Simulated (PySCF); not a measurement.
Gas-phase reaction: 3 ethylsilane + CCl₄ ⇌ CH₃SiHCl₂ + 2 SiHCl + 6 CH₃

Computed with PySCF and rigid-rotor harmonic-oscillator thermochemistry at 1 bar. † marks an energy on the PBE0/def2-TZVP geometry and frequencies; other levels use their own. Open shells (unrestricted): CH₃ (multiplicity 2); the rest are closed-shell singlets. SiHCl: computed as isolated molecules; such fragments, hydroxides, amides, oligomers or adducts are transient or little studied in the gas.

PBE0/def2-TZVP gives ΔH°(298 K) = 793 kJ.

**Question.** What do LDA/def2-TZVP†, PBE/def2-TZVP†, ωB97M-V/def2-TZVP† give?

**Answer.** LDA/def2-TZVP†: 1141 kJ; PBE/def2-TZVP†: 816 kJ; ωB97M-V/def2-TZVP†: 814 kJ. For scale, ΔH°(298 K) is 793 kJ at this level, 814 kJ at ωB97M-V/def2-TZVP†, and runs from 327 to 1357 kJ over the 20 levels computed († marks an energy on the PBE0/def2-TZVP geometry).
